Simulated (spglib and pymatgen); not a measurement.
```cif
data_I10La8Si2
_chemical_formula_sum 'La8 Si2 I10'
_space_group_name_H-M_alt 'C2/m'
_space_group_IT_number 12
_space_group_name_Hall '-C 2y'
_cell_length_a 19.90984
_cell_length_b 4.41685
_cell_length_c 9.19569
_cell_angle_alpha 90.000
_cell_angle_beta 102.836
_cell_angle_gamma 90.000
loop_
_atom_site_label
_atom_site_type_symbol
_atom_site_symmetry_multiplicity
_atom_site_Wyckoff_symbol
_atom_site_fract_x
_atom_site_fract_y
_atom_site_fract_z
_atom_site_occupancy
La1 La 4 i 0.14870 0.00000 0.07603 1
La2 La 4 i 0.49958 0.00000 0.21714 1
Si1 Si 2 a 0.00000 0.00000 0.00000 1
I1 I 4 i 0.32831 0.00000 0.17631 1
I2 I 4 i 0.33247 0.00000 0.65872 1
I3 I 2 c 0.50000 0.50000 0.50000 1
```

Problem. Do the factor-group analysis of the Γ-point phonons.

Solution. Point group 2/m, 10 atoms in the primitive cell, 30 modes. Γ = 8Ag + 4Bg + 6Au + 12Bu. Acoustic: Au + 2Bu. IR active: 5Au + 10Bu. Raman active: 8Ag + 4Bg. Silent: none. (Labels as in phonopy's character tables, standard setting.)

Coordinates from mp-1206826 of the Materials Project (computed, not measured). (spglib and pymatgen; tolerance 0.01 Å.)
